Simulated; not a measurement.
# Stack of Ga2O2 under honeycomb AsN, upper layer turned by 180° in a perpendicular field

Wanted: the out-of-plane response of the stack of Ga2O2 under honeycomb AsN, upper layer turned by 180°. A positive field points along +c.

Main program and level: unnamed code; plane-wave DFT, PBE-D4, built-in PAW.

## Step 1: The structure

The cell holds 6 atoms: 2 O, 2 Ga, 1 N and 1 As. Its edges and angles: a = 2.980 Å, b = 2.980 Å, c = 47.220 Å, α = 90.0°, β = 90.0°, γ = 120.0°. Regions: layer 1: Ga2O2, 4 atoms (2 O and 2 Ga); layer 2: honeycomb AsN, 2 atoms (1 N and 1 As). Vacuum lies along c.

## Step 2: Relaxation

The starting cell is a guess, so the in-plane lattice and the atoms are relaxed first, with the slab cut off from its images along the normal.

The input, input.yaml:

```yaml
crystal:
  lattice:
    - [2.9798, 0.0, 0.0]
    - [-1.4899, 2.5805824982, 0.0]
    - [0.0, 0.0, 47.2198328589]
  atoms:
    - { symbol: O, position: [0.3333333333, 0.6666666667, 0.4140209487] }
    - { symbol: Ga, position: [0.0, 0.0, 0.4315965389] }
    - { symbol: Ga, position: [0.0, 0.0, 0.4832697417] }
    - { symbol: O, position: [0.3333333333, 0.6666666667, 0.5008453319] }
    - { symbol: "N", position: [0.6666666667, 0.3333333333, 0.5654368354] }
    - { symbol: As, position: [0.0, 0.0, 0.5859790513] }
  periodic: [true, true, false]
kpoints:
  mp_grid: { grid: [12, 12, 1] }
hamiltonian:
  xc: pbe
  dispersion: d4
scf:
  occupations: { method: fermi_dirac, width: 0.05 }
  convergence: { dr2_threshold: 1.0e-09 }
relax:
  f_tol: 0.004
  max_steps: 90
  cell: {}
output:
  write_potential: true
  write_density: true
  volumetric_format: npy
```

On the command line:

```
dft run input.yaml --threads 2 --pin off --max-ram 3072MiB --backend cpu --events-out ev --progress --plain --runs-dir out
```

Numbers of over 12 decimals in the logs are rounded to 6 here.

The program printed:

```text
Warning: relax.cell: scf.convergence.dr2_threshold = 1e-9 eV is looser than the 1.82743894273e-10 eV advised for a relaxation that steers and ends on the stress (1e-10 eV for each atom of the cell: 6, times the square of relax.cell.stress_2d_tol = 0.05 N/m over 18.1 Å (the atoms' height at the walk's start and 5 Å past either face), 2.759e-2 GPa, over a crystal's default 0.05). What an SCF threshold leaves in a stress goes as its square root, and in the free energy as the threshold itself, and one threshold admits the most on a small cell: [figures from the program's tests cut] Set scf.convergence.dr2_threshold to 1.82743894273e-10 eV or tighter. [rest of the remark cut]
Engine: dft, aarch64-unknown-linux-gnu
Pseudopotentials: kind: paw
Pseudopotential: O, paw, valence charge 6, recommended cutoff 420 eV (normal), O.paw
Pseudopotential: Ga, paw, valence charge 13, recommended cutoff 420 eV (normal), Ga.paw
Pseudopotential: N, paw, valence charge 5, recommended cutoff 420 eV (normal), N.paw
Pseudopotential: As, paw, valence charge 15, recommended cutoff 420 eV (normal), As.paw
Functional definition: PBE
  parameter kappa = 0.804
  parameter beta = 0.066725
  exchange = pbe_x(kappa = kappa, mu = beta*pi^2/3)
  correlation = pbe_c(beta = beta)
Crystal: 6 atoms, lattice volume = 363.103 Å³
Basis set: ecut = 420 eV, 6913 PW (Γ), exchange–correlation on 40×40×640 points (8 copies of the dense FFT grid, shifted against one another)
Bands: 35, of which v1, the nominal top of the filled ones, is band 29 counted from 1 (28 counted from 0)
Symmetry: 6 space group operations
Space group: P3m1 (ITA 156), of the structure as read, at distance tolerance 7.1e-5 Å
k-points: 19 of 144 (time reversal used)
Non-local potential: O, projectors of the file, l = 0: 2, l = 1: 2, l = 2: 1
Non-local potential: Ga, projectors of the file, l = 0: 2, l = 1: 2, l = 2: 3, l = 3: 1
Non-local potential: N, projectors of the file, l = 0: 2, l = 1: 2, l = 2: 1
Non-local potential: As, projectors of the file, l = 0: 2, l = 1: 2, l = 2: 3, l = 3: 1
PAW form: soft (Blöchl's): semilocal exchange-correlation on the pseudo side does not see the compensation charge
PAW one-centre angular grid: O, 110 points (default); XC on 64 Gauss nodes
PAW one-centre angular grid: Ga, 590 points (default); XC on 64 Gauss nodes
PAW one-centre angular grid: N, 110 points (default); XC on 64 Gauss nodes
PAW one-centre angular grid: As, 590 points (default); XC on 64 Gauss nodes
Initial density: superposition of atomic densities (neutral atoms: chi_scale 0, normalization atom), corrected by the library's trained network
Initial wavefunctions: pseudopotential atomic-orbital guess
Functional: x = pbe(κ = 0.804, μ = 0.219515), c = pbe(β = 0.066725)
SCF iter   1: F=—  HF=-13941.849093 eV  |F-HF|=—  |Δ(HF+E_count)|=         —  Δρ=2.80e-3  dr2=5.09e-2  ethr=1.77e-3  ⟨swp⟩=12.5  Hψ=4311  notcnv=0
preconditioner: auto → Resta (q_TF=auto, 2.010 Å⁻¹)  ε∞=1.8  [insulator: Δε(μ)=1.774 eV  Ē_g=14.805 eV  σ=0.050 eV  W_gap=1.00  n_scr=30 (ndim 8)  ℏωp=13.5 eV  f_vac=0.755  D(μ)=0.00/eV (n_scr^D=0)  ε∞_Penn≈1.8  vacuum switching on, ρ_ref=1.6e-2 e/Å³]
SCF iter   2: F=—  HF=-13941.843900 eV  |F-HF|=—  |Δ(HF+E_count)|=   5.19e-3  Δρ=2.28e-3  dr2=3.47e-2  ethr=8.78e-5  ⟨swp⟩=3.7  Hψ=1600  notcnv=0  defer=23
SCF iter   3: F=—  HF=-13941.840163 eV  |F-HF|=—  |Δ(HF+E_count)|=   3.74e-3  Δρ=1.02e-3  dr2=8.27e-3  ethr=5.98e-5  ⟨swp⟩=2.6  Hψ=997  notcnv=0  defer=23
SCF iter   4: F=—  HF=-13941.839648 eV  |F-HF|=—  |Δ(HF+E_count)|=   5.15e-4  Δρ=4.88e-4  dr2=1.15e-3  ethr=1.43e-5  ⟨swp⟩=2.3  Hψ=1153  notcnv=0  defer=23
SCF iter   5: F=—  HF=-13941.839705 eV  |F-HF|=—  |Δ(HF+E_count)|=   5.69e-5  Δρ=1.40e-4  dr2=9.60e-5  ethr=1.98e-6  ⟨swp⟩=3.3  Hψ=1205  notcnv=0  defer=23
SCF iter   6: F=—  HF=-13941.839758 eV  |F-HF|=—  |Δ(HF+E_count)|=   5.30e-5  Δρ=7.93e-5  dr2=3.95e-5  ethr=1.66e-7  ⟨swp⟩=3.4  Hψ=1528  notcnv=0  defer=23
SCF iter   7: F=—  HF=-13941.839754 eV  |F-HF|=—  |Δ(HF+E_count)|=   3.68e-6  Δρ=3.41e-5  dr2=3.94e-6  ethr=6.81e-8  ⟨swp⟩=2.4  Hψ=879  notcnv=0  defer=23
SCF iter   8: F=—  HF=-13941.839802 eV  |F-HF|=—  |Δ(HF+E_count)|=   4.77e-5  Δρ=1.70e-5  dr2=5.50e-7  ethr=6.79e-9  ⟨swp⟩=3.3  Hψ=1400  notcnv=0  defer=26
SCF iter   9: F=—  HF=-13941.839802 eV  |F-HF|=—  |Δ(HF+E_count)|=   4.91e-8  Δρ=7.03e-6  dr2=1.18e-7  ethr=9.48e-10  ⟨swp⟩=2.7  Hψ=1295  notcnv=0  defer=26
SCF iter  10: F=—  HF=-13941.839802 eV  |F-HF|=—  |Δ(HF+E_count)|=   1.08e-7  Δρ=1.46e-6  dr2=5.42e-9  ethr=2.03e-10  ⟨swp⟩=2.9  Hψ=1501  notcnv=0  defer=26
SCF iter  11: F=—  HF=-13941.839802 eV  |F-HF|=—  |Δ(HF+E_count)|=   5.99e-9  Δρ=5.16e-7  dr2=1.03e-9  ethr=1.72e-12  ⟨swp⟩=12.3  Hψ=5729  notcnv=0
SCF iter  12: F=—  HF=-13941.839802 eV  |F-HF|=—  |Δ(HF+E_count)|=   1.27e-9  Δρ=6.12e-7  dr2=3.30e-9  ethr=1.72e-12  ⟨swp⟩=10.5  Hψ=4650  notcnv=0  recentre
SCF iter  13: F=-13941.839802 eV  HF=-13941.839802 eV  |F-HF|=3.18e-10  |Δ(HF+E_count)|=  1.84e-10  Δρ=1.25e-7  dr2=5.45e-11  ethr=1.72e-12  ⟨swp⟩=8.5  Hψ=4690  notcnv=0
SCF 1 converged in 13 iterations: F = -13941.839802 eV  dr2 = 5.45e-11
  greatest PAW one-centre occupation: 0.999 electrons in one spin orbital (limit 2), on the As atom at site 5 (counted from 0), in its partial waves of l = 2
relax step   1: F+E_penalty+E_count = -13941.83980190 eV  Δ(F+E_penalty+E_count) = +0.000e0 eV  max|allowed force component| = 7.972e-1 eV/Å  Δτ_max = 0.0000 Å  P = +3.358 N/m  Ω = 363.103 Å³  fix = [c, alpha, beta]  reactions: c +0.000 N/m  (13 SCF iters, accepted)
Crystal: 6 atoms, lattice volume = 374.919 Å³
Basis set: ecut = 420 eV, 7225 PW (Γ), exchange–correlation on 40×40×640 points (8 copies of the dense FFT grid, shifted against one another)
Initial density: handed on by an earlier stage of this run
Initial wavefunctions: those handed on with the density
iter 1 solved again at ethr=4.12e-4 eV; its pass at ethr=3.10e-3 eV (dr2=2.39e-1 eV) is discarded
SCF iter   1: F=—  HF=-13941.956687 eV  |F-HF|=—  |Δ(HF+E_count)|=         —  Δρ=1.14e-2  dr2=2.39e-1  ethr=4.12e-4  ⟨swp⟩=2.2  Hψ=4495  notcnv=0
preconditioner: auto → Resta (q_TF=auto, 1.999 Å⁻¹)  ε∞=1.8  [insulator: Δε(μ)=1.742 eV  Ē_g=14.577 eV  σ=0.050 eV  W_gap=1.00  n_scr=30 (ndim 8)  ℏωp=13.3 eV  f_vac=0.762  D(μ)=0.00/eV (n_scr^D=0)  ε∞_Penn≈1.8  vacuum switching on, ρ_ref=1.5e-2 e/Å³]
SCF iter   2: F=—  HF=-13941.934770 eV  |F-HF|=—  |Δ(HF+E_count)|=   2.19e-2  Δρ=6.85e-3  dr2=1.47e-1  ethr=4.12e-4  ⟨swp⟩=3.9  Hψ=1464  notcnv=0  defer=2
[...]
relax step   7: F+E_penalty+E_count = -13941.93859981 eV  Δ(F+E_penalty+E_count) = -8.784e-3 eV  max|allowed force component| = 2.124e-3 eV/Å  Δτ_max = 0.0000 Å  P = +0.207 N/m  Ω = 374.911 Å³  fix = [c, alpha, beta]  reactions: c +0.000 N/m  stress off target by 2.07e-1 N/m on what of the cell is left free  SCF on the basis re-selected at this cell (its energy is not comparable with the rows above)  (9 SCF iters)
[...]
relax step   8: F+E_penalty+E_count = -13941.93842793 eV  Δ(F+E_penalty+E_count) = +1.719e-4 eV  max|allowed force component| = 3.908e-3 eV/Å  Δτ_max = 0.0028 Å  P = +0.052 N/m  Ω = 375.294 Å³  energy of the carried Pulay correction = -2.331e-4 eV  fix = [c, alpha, beta]  reactions: c +0.000 N/m  (8 SCF iters, accepted)
[...]
relax step   9: F+E_penalty+E_count = -13941.93837394 eV  Δ(F+E_penalty+E_count) = +5.399e-5 eV  max|allowed force component| = 7.495e-4 eV/Å  Δτ_max = 0.0002 Å  P = -0.002 N/m  Ω = 375.388 Å³  energy of the carried Pulay correction = -2.906e-4 eV  fix = [c, alpha, beta]  reactions: c -0.000 N/m  (7 SCF iters, accepted)
iter 1 solved again at ethr=3.52e-7 eV; its pass at ethr=3.10e-3 eV (dr2=2.04e-4 eV) is discarded
SCF iter   1: F=—  HF=-13941.937519 eV  |F-HF|=—  |Δ(HF+E_count)|=         —  Δρ=4.46e-5  dr2=1.66e-7  ethr=3.52e-7  ⟨swp⟩=5.7  Hψ=6669  notcnv=0
eigensolver tolerance schedule: the retry pair's looser diagonalisation over-reported the residual by 1231.17 of it (diagonalisation noise at 0.16 of the residual, at the tolerance the schedule requests for it); recorded, not acted on — ethr = c·dr2/N_el stays at c = 1.0e-1
preconditioner: auto → Resta (q_TF=auto, 1.999 Å⁻¹)  ε∞=1.8  [insulator: Δε(μ)=1.504 eV  Ē_g=14.475 eV  σ=0.050 eV  W_gap=1.00  n_scr=30 (ndim 8)  ℏωp=13.3 eV  f_vac=0.765  D(μ)=0.00/eV (n_scr^D=0)  ε∞_Penn≈1.8  vacuum switching on, ρ_ref=1.5e-2 e/Å³]
SCF iter   2: F=—  HF=-13941.938221 eV  |F-HF|=—  |Δ(HF+E_count)|=   7.02e-4  Δρ=2.24e-5  dr2=5.09e-8  ethr=2.86e-10  ⟨swp⟩=4.5  Hψ=2031  notcnv=0
SCF iter   3: F=—  HF=-13941.938636 eV  |F-HF|=—  |Δ(HF+E_count)|=   4.15e-4  Δρ=5.35e-6  dr2=3.26e-8  ethr=8.78e-11  ⟨swp⟩=4.0  Hψ=1618  notcnv=0
SCF iter   4: F=—  HF=-13941.938689 eV  |F-HF|=—  |Δ(HF+E_count)|=   5.26e-5  Δρ=6.88e-7  dr2=3.96e-9  ethr=5.63e-11  ⟨swp⟩=3.2  Hψ=1344  notcnv=0
iter 5 met the thresholds in force, and the SCF goes on: an eigenvalue changes by 2.03 meV, over its tolerance of 1.22 meV (output.eigenvalues, Limitations)
SCF iter   5: F=-13941.938690 eV  HF=-13941.938689 eV  |F-HF|=2.77e-7  |Δ(HF+E_count)|=   7.47e-7  Δρ=2.77e-7  dr2=5.66e-10  ethr=1.72e-12  ⟨swp⟩=15.5  Hψ=6214  notcnv=0
iter 6 met the thresholds in force, and the SCF goes on: an eigenvalue changes by 3.44 meV, over its tolerance of 1.15 meV (output.eigenvalues, Limitations)
SCF iter   6: F=-13941.938690 eV  HF=-13941.938690 eV  |F-HF|=2.33e-7  |Δ(HF+E_count)|=   4.44e-8  Δρ=1.56e-7  dr2=2.22e-10  ethr=1.00e-12  ⟨swp⟩=7.6  Hψ=4348  notcnv=0
Mixer restart at iter 6: flushing history
SCF iter   7: F=-13941.938690 eV  HF=-13941.938690 eV  |F-HF|=4.77e-9  |Δ(HF+E_count)|=   2.34e-7  Δρ=6.06e-7  dr2=4.74e-9  ethr=1.00e-12  ⟨swp⟩=2.4  Hψ=1124  notcnv=0  κ⁻¹=1.0e0(r=1)
SCF iter   8: F=-13941.938690 eV  HF=-13941.938690 eV  |F-HF|=6.18e-11  |Δ(HF+E_count)|=  8.04e-10  Δρ=1.38e-7  dr2=2.39e-10  ethr=1.00e-12  ⟨swp⟩=10.5  Hψ=5011  notcnv=0
SCF 10 converged in 8 iterations: F = -13941.938690 eV  dr2 = 2.39e-10
relax step  10: F+E_penalty+E_count = -13941.93868974 eV  Δ(F+E_penalty+E_count) = -3.158e-4 eV  max|allowed force component| = 6.979e-4 eV/Å  Δτ_max = 0.0000 Å  P = +0.002 N/m  Ω = 375.388 Å³  fix = [c, alpha, beta]  reactions: c +0.000 N/m  stress off target by 1.84e-3 N/m on what of the cell is left free  SCF on the basis re-selected at this cell (its energy is not comparable with the rows above)  (8 SCF iters)
basis re-selected at this cell: Δ(F+E_penalty+E_count) = -3.158e-4 eV, ΔP = +0.003 N/m vs the last step (what re-selecting the basis moved, of the pressure what is left beyond the Pulay correction that the steps carried, after the strain that the cell walked since its last selection, with what the two solves' SCF thresholds leave and, on support functions, any second-order correction that the steps lacked; it is no m [...]
WARN: The output density's exchange-correlation potential varies sharply where the density is thin. Do not read a vacuum level from v_tot or v_xc, or from such a field of the output density. On a cell that repeats whose density bears no net charge and no dipole along the vacuum's axis use v_es (v_loc + v_h of the components); under efield.dipole_correction with no amplitude use v_es + v_field, which holds any externa [...]
SCF converged after 8 iterations
an eigenvalue changed by more than its tolerance at an iteration that met the thresholds in force, so the SCF went on 2 times, its first undamped step at iteration 6: the last check found none over its tolerance
Free energy (F): -13941.938690 eV
Harris-Foulkes:  -13941.938690 eV  (|F-HF|=6.18e-11)
Internal energy: -13941.938690 eV  (E = F + TS)
E sigma→0 (E₀):  -13941.938690 eV
Entropy (-TS):   -0.000000 eV (-0.000 meV/atom)
Fermi energy:    -5.397121 eV
--- Per-component energies (eV) ---
  E_band       = -1177.060184
  E_kinetic    = 811.171004
  E_local      = -332714.461684  (includes V_loc(G=0)·N_el)
  E_nonlocal   = 329.758340
  E_hartree    = 165773.290541
  E_xc         = -422.312573
  E_vxc        = -456.567397  (∫ρ·V_xc dr)
  E_paw        = -6263.556416  (= ΣΔE_a)
  E_vpaw       = -693.546251  (= ΣTr[D̂ρ^β])
  E_aug_tail   = 0.004769  (compensation charges beyond the density's cutoff)
  E_ewald      = 158545.686187
  E_disp       = -1.518857  (pairwise vdW)
  E_smearing   = -0.000000  (= −TS)
  E_closure    = -0.000000  (closes the sum)
  Σ components = -13941.938690   (vs F -13941.938690, Δ=0.00e0)
--- Forces (eV/Å), atoms counted from 1 ---
  atom   1  O     -0.00000000     0.00000000    -0.00004602
  atom   2  Ga     0.00000000     0.00000000    -0.00013853
  atom   3  Ga    -0.00000000     0.00000000     0.00069826
  atom   4  O     -0.00000000     0.00000000    -0.00053697
  atom   5  N     -0.00000000     0.00000000     0.00039458
  atom   6  As    -0.00000000     0.00000000    -0.00036926
  max |Σ_I F_I| component: 2.06e-6 eV/Å
--- 2D stress c σ (N/m, compression-positive) ---
        0.001844      -0.000000      -0.000000
       -0.000000       0.001844      -0.000000
       -0.000000      -0.000000       0.000000
  P = ½ c Tr σ = 0.0018 N/m
--- Band table (eV; the first three rows and the last of 19) ---
  k-point 0: bands = [... 25 lower, -8.0335, -8.0335, -7.2816, -6.3274, -4.4857, -4.1380, -1.2733, -1.2202, ... 2 higher]
  k-point 1: bands = [... 25 lower, -8.1911, -8.1102, -7.0586, -6.2615, -3.9835, -3.7651, -1.1366, -1.0242, ... 2 higher]
  k-point 2: bands = [... 25 lower, -8.4057, -8.3148, -6.7991, -6.2021, -3.3297, -3.0026, -1.6819, -0.5803, ... 2 higher]
  k-point 18: bands = [... 25 lower, -8.8212, -8.3759, -7.9024, -6.2127, -3.6651, -2.5524, -1.3132, -0.5810, ... 2 higher]
  the weakly bound empty levels are not read free of the cell's end (no_gap_told)
--- Relaxed structure (8 steps of the walk, 8 accepted, 2 SCFs on fresh bases) ---
  F+E_penalty+E_count = -13941.93868974 eV   max|allowed force component| = 6.979e-4 eV/Å   (the final SCF, on the basis selected at the relaxed cell)
  cell:  # Å, volume = 375.3881 Å³
    - [3.029791, 0.0, 0]
    - [-1.514896, 2.623876, 0]
    - [0, 0, 47.2198328589]
  atoms:
    - { symbol: O, position: [0.333333, 0.666667, 0.418403] }
    - { symbol: Ga, position: [-7.934592047623929e-17, 2.004569350008668e-17, 0.434583] }
    - { symbol: Ga, position: [-7.728112788908625e-17, 2.0045693500086683e-17, 0.487136] }
    - { symbol: O, position: [0.333333, 0.666667, 0.503223] }
    - { symbol: N, position: [0.666667, 0.333333, 0.559094] }
    - { symbol: As, position: [-1.0340419700568678e-16, 2.0045693500086667e-17, 0.578709] }
```

It took 2.7 min on 2 threads of Arm Neoverse V1, shared host; peak memory 0.7 GiB; 5.4 min of CPU time.

Relaxation path:

| step | energy less that of the first step (eV) | largest force component (eV/Å) | volume (Å³) |
| --- | --- | --- | --- |
| 1 | 0.0000 | 0.7972 | 363.10 |
| 2 | -0.0794 | 0.2186 | 374.92 |
| 3 | -0.0889 | 0.0917 | 374.80 |
| 4 | -0.0896 | 0.0514 | 374.75 |
| 5 | -0.0900 | 0.0102 | 374.90 |
| 6 | -0.0900 | 0.0010 | 374.91 |
| 7* | -0.0988 | 0.0021 | 374.91 |
| 8 | -0.0986 | 0.0039 | 375.29 |
| 9 | -0.0986 | 0.0007 | 375.39 |
| 10* | -0.0989 | 0.0007 | 375.39 |

Relaxation steps marked * repeat the geometry before them on a plane-wave basis chosen anew for their cell, so energy and pressure can jump there.

The run keeps the 6 symmetry operations that it works with, so distortions that break them were not tested.

| cell as run | before | after | change |
| --- | --- | --- | --- |
| a (Å) | 2.980 | 3.030 | +1.7 % |
| b (Å) | 2.980 | 3.030 | +1.7 % |

The atoms that moved most (Å, along periodic axes as changes of fractional coordinates times the final cell, across vacuum about the mean position):

| atom | dx | dy | dz | length |
| --- | --- | --- | --- | --- |
| As6 | 0.000 | 0.000 | -0.343 | 0.343 |
| N5 | 0.000 | 0.000 | -0.300 | 0.300 |
| O1 | 0.000 | 0.000 | 0.207 | 0.207 |
| Ga3 | 0.000 | 0.000 | 0.183 | 0.183 |
| Ga2 | 0.000 | 0.000 | 0.141 | 0.141 |
| O4 | 0.000 | 0.000 | 0.112 | 0.112 |

The relaxed structure:

```xyz
6
Lattice="3.0298 0.0000 0.0000 -1.5149 2.6239 0.0000 0.0000 0.0000 47.2198" Properties=species:S:1:pos:R:3
O     0.0000    1.7493   19.7569
Ga    0.0000    0.0000   20.5209
Ga    0.0000    0.0000   23.0025
O     0.0000    1.7493   23.7621
N     1.5149    0.8746   26.4003
As    0.0000    0.0000   27.3266
```

The lattice constant a goes from 2.980 to 3.030 Å.

(Part 1 of 3 ends here.)

[Logs are printed without paths, hosts, clocks, repeated set-up lines and the standing remarks that a program may print on its own settings, such as how far it seeks lower states.]

[Hosts, paths, dates, database ids (printed as entryN), source tags and the programs' standing remarks are cut or masked in the printed files.]

[Maps of the electrostatic potential energy from the program leave out the sawtooth potential of an applied field or a dipole correction, so their vacuum need not be flat; planar profiles and work functions include it.]
